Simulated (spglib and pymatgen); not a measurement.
The cell below is in an arbitrary setting: basis, origin, orientation and order of atoms are not standard.

```yaml
crystal:
  lattice:
    - [12.31254, 5.33572, 0.68306]
    - [-9.62238, -6.77394, 14.30906]
    - [12.41712, 2.09696, -2.02694]
  atoms:
    - { symbol: Co, position: [0.84668, 0.10691, 0.76154] }
    - { symbol: Co, position: [0.07798, 0.87561, 0.53024] }
    - { symbol: Co, position: [0.62432, 0.32927, 0.93756] }
    - { symbol: Co, position: [0.12432, 0.82927, 0.92862] }
    - { symbol: Co, position: [0.85562, 0.09797, 0.24366] }
    - { symbol: Co, position: [0.57798, 0.37561, 0.52130] }
    - { symbol: Co, position: [0.35562, 0.59797, 0.69732] }
    - { symbol: Co, position: [0.34668, 0.60691, 0.21520] }
    - { symbol: Ge, position: [0.17044, 0.78315, 0.02156] }
    - { symbol: Ge, position: [0.29320, 0.66039, 0.49814] }
    - { symbol: Ge, position: [0.26394, 0.18965, 0.40923] }
    - { symbol: Ge, position: [0.53186, 0.42173, 0.79872] }
    - { symbol: Ge, position: [0.94834, 0.00525, 0.22710] }
    - { symbol: Ge, position: [0.59577, 0.85782, 0.07740] }
    - { symbol: Ge, position: [0.76394, 0.68965, 0.89847] }
    - { symbol: Ge, position: [0.10653, 0.34706, 0.55588] }
    - { symbol: Ge, position: [0.03186, 0.92173, 0.43730] }
    - { symbol: Ge, position: [0.43836, 0.01523, 0.56039] }
    - { symbol: Ge, position: [0.75396, 0.19963, 0.11586] }
    - { symbol: Ge, position: [0.67044, 0.28315, 0.66014] }
    - { symbol: Ge, position: [0.79320, 0.16039, 0.69252] }
    - { symbol: Ge, position: [0.25396, 0.69963, 0.23176] }
    - { symbol: Ge, position: [0.60653, 0.84706, 0.38146] }
    - { symbol: Ge, position: [0.90910, 0.04449, 0.96072] }
    - { symbol: Ge, position: [0.44834, 0.50525, 0.34300] }
    - { symbol: Ge, position: [0.09577, 0.35782, 0.90298] }
    - { symbol: Ge, position: [0.93836, 0.51523, 0.04963] }
    - { symbol: Ge, position: [0.40910, 0.54449, 0.76634] }
    - { symbol: Yb, position: [0.77808, 0.67551, 0.19864] }
    - { symbol: Yb, position: [0.99129, 0.46230, 0.55901] }
    - { symbol: Yb, position: [0.71101, 0.74258, 0.61957] }
    - { symbol: Yb, position: [0.10115, 0.85244, 0.72943] }
    - { symbol: Yb, position: [0.21101, 0.24258, 0.89985] }
    - { symbol: Yb, position: [0.27808, 0.17551, 0.05250] }
    - { symbol: Yb, position: [0.92422, 0.52937, 0.40636] }
    - { symbol: Yb, position: [0.60115, 0.35244, 0.22943] }
    - { symbol: Yb, position: [0.42422, 0.02937, 0.26022] }
    - { symbol: Yb, position: [0.49129, 0.96230, 0.83929] }
```

Question: What is the symmetry of this crystal? Give space group, standard cell and sites.

Answer: Tetragonal, point group 4/mmm, Pearson symbol tP38; the primitive cell holds 38 atoms. Sites, in one of the equivalent choices of origin:

Space group P4/mbm (No. 127); a = b = 12.7550 Å, c = 4.2243 Å, α = β = γ = 90.00°

| atom | site | symmetry | x | y | z |
|---|---|---|---|---|---|
| Yb | 2a | 4/m.. | 0.0000 | 0.0000 | 0.0000 |
| Yb | 4h | m.2m | 0.1769 | 0.3231 | 0.5000 |
| Yb | 4h | m.2m | 0.3901 | 0.1099 | 0.5000 |
| Co | 8i | m.. | 0.0232 | 0.2455 | 0.0000 |
| Ge | 4g | m.2m | 0.0693 | 0.4307 | 0.0000 |
| Ge | 8i | m.. | 0.1921 | 0.1528 | 0.0000 |
| Ge | 8j | m.. | 0.0054 | 0.1628 | 0.5000 |

The structure is the DFT-relaxed one (GGA, GGA+U or r2SCAN) of Materials Project entry mp-1202795. (spglib and pymatgen; tolerance 0.01 Å.)
